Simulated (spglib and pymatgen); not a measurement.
Space group P6₃mc (No. 186); a = b = 4.873 Å, c = 7.707 Å, α = β = 90.00°, γ = 120.00°

```json
[
 {"atom": "Yb", "site": "2a", "symmetry": "3m.", "x": "0.0000", "y": "0.0000", "z": "0.2514"},
 {"atom": "Sn", "site": "2b", "symmetry": "3m.", "x": "0.3333", "y": "0.6667", "z": "0.0389"},
 {"atom": "Hg", "site": "2b", "symmetry": "3m.", "x": "0.3333", "y": "0.6667", "z": "0.4397"}
]
```

**Question.** List all atoms of the conventional cell.

**Answer.** 6 atoms, in fractional coordinates:

```
atom       x       y       z
----  ------  ------  ------
Yb    0.0000  0.0000  0.2514
Yb    0.0000  0.0000  0.7514
Sn    0.3333  0.6667  0.0389
Sn    0.6667  0.3333  0.5389
Hg    0.3333  0.6667  0.4397
Hg    0.6667  0.3333  0.9397
```

Coordinates from mp-1077226 of the Materials Project (computed, not measured). Worked out with spglib and pymatgen to 0.01 Å.
